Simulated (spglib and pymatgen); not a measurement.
Space group R-3, hexagonal axes (No. 148); a = 9.7349 Å, b = 9.7349 Å, c = 9.8529 Å, α = 90.00°, β = 90.00°, γ = 120.00°

```csv
atom,site,symmetry,x,y,z
Ni,3a,-3.,0.0000,0.0000,0.0000
Ge,3b,-3.,0.0000,0.0000,0.5000
H,18f,1,0.1762,0.0158,0.2164
H,18f,1,0.0852,0.2854,0.1021
O,18f,1,0.0002,0.1759,0.1179
F,18f,1,0.1710,0.0434,0.3925
```

Question: Compute the powder pattern for neutron radiation (λ = 1.5401 Å).

Answer: Simulated powder pattern, neutron, λ = 1.5401 Å (kinematic, ideal powder, no thermal factors, coherent scattering alone; the 30 strongest lines at most, above 1 %, up to 2θ = 90°):

```tsv
2θ (°)	I/Imax (%)	hkl
18.21	100	(1 1 -2 0)
20.86	79	(0 1 -1 2)
27.82	26	(2 0 -2 2)
38.01	15	(1 0 -1 4)
39.57	15	(1 3 -4 1)+(4 -3 -1 1)
42.28	25	(0 3 -3 3)+(3 0 -3 3)
46.38	94	(4 -2 -2 3)+(2 2 -4 3)
46.55	54	(3 -1 -2 4)+(2 1 -3 4)
46.83	27	(0 4 -4 2)
49.49	17	(4 1 -5 0)+(1 4 -5 0)
54.01	69	(1 3 -4 4)+(4 -3 -1 4)
54.70	16	(1 2 -3 5)+(3 -2 -1 5)
57.34	35	(1 4 -5 3)+(5 -1 -4 3)
60.82	38	(5 -2 -3 4)+(3 2 -5 4)
61.93	16	(6 -1 -5 1)+(5 1 -6 1)
64.29	24	(6 -5 -1 2)+(1 5 -6 2)
66.46	21	(6 0 -6 0)
67.82	14	(2 3 -5 5)+(5 -3 -2 5)
68.90	32	(2 2 -4 6)+(4 -2 -2 6)
70.50	13	(3 4 -7 2)+(7 -4 -3 2)
73.30	14	(5 1 -6 4)+(6 -1 -5 4)
73.46	17	(3 -1 -2 7)+(2 1 -3 7)
76.15	24	(7 -2 -5 3)+(5 2 -7 3)
76.49	36	(7 -1 -6 2)+(6 1 -7 2)
77.89	25	(5 -1 -4 6)+(4 1 -5 6)
78.38	21	(0 1 -1 8)
79.37	16	(1 3 -4 7)+(4 -3 -1 7)
84.89	32	(4 4 -8 3)+(8 -4 -4 3)
85.16	17	(5 -2 -3 7)+(3 2 -5 7)
85.57	16	(7 -4 -3 5)+(3 4 -7 5)
```

Structure: Materials Project mp-1173402, relaxed with DFT. Analysis: spglib and pymatgen, 0.01 Å.
